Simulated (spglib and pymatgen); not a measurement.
## CeZn in Pm-3m

Space group Pm-3m (No. 221); a = b = c = 3.627 Å, α = β = γ = 90.00°

```csv
atom,site,symmetry,x,y,z
Ce,1a,m-3m,0.0000,0.0000,0.0000
Zn,1b,m-3m,0.5000,0.5000,0.5000
```

Describe the stacking of atomic layers parallel to (001) and the surface mesh of an ideal cut.

Surface mesh 3.627 Å × 3.627 Å, angle 90.0°, area 13.15 Å². The stacking repeats (up to a lateral shift) every 3.627 Å. Layers (atoms within 0.1 Å grouped), per mesh:

| layer | height (Å) | atoms | gap to next (Å) |
|---|---|---|---|
| 1 | 0.00 | Zn | 1.81 |
| 2 | 1.81 | Ce | 1.81 |

Structure: Materials Project mp-986, relaxed with DFT. (spglib and pymatgen; tolerance 0.01 Å.)
